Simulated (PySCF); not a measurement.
C2H3BO3, SMILES O1CC(=O)B1O.

Coordinates come from a TPSSh-D3(BJ)/def2-SVP optimisation. The structure was generated by enumeration, and PubChem lists no compound with its InChIKey, so it may never have been made. One conformer was computed; it need not be the lowest.

Two levels are set side by side: TDA-PBE/def2-SVPD (PySCF) and TDA-LC-ωPBE/def2-SVPD (PySCF). Vertical, same geometry. The lowest singlet is HOMO→LUMO 100 % with PBE and HOMO→LUMO 96 % with the other functional; states are paired by order. Differences are taken from unrounded values.

```tsv
quantity	TDA-LC-ωPBE
lowest singlet excitation (eV)	3.27
lowest triplet excitation (TDA) (eV)	2.49
```

Q: What does TDA-PBE give, and how far is it from TDA-LC-ωPBE? (The exact figures need the calculation; the answer reports its results.)

A: 
```json
[
 {"quantity": "lowest singlet excitation (eV)", "TDA-PBE": "2.97", "TDA-PBE minus TDA-LC-ωPBE": "-0.30"},
 {"quantity": "lowest triplet excitation (TDA) (eV)", "TDA-PBE": "2.26", "TDA-PBE minus TDA-LC-ωPBE": "-0.23"}
]
```

Functionals without exact exchange tend to place singlet excitations lower, as here. Differences between two approximate levels are no errors against the true value.

Rough cost on one machine, each run with all the roots and properties that it gave: TDA-LC-ωPBE against TDA-PBE about 3 times.
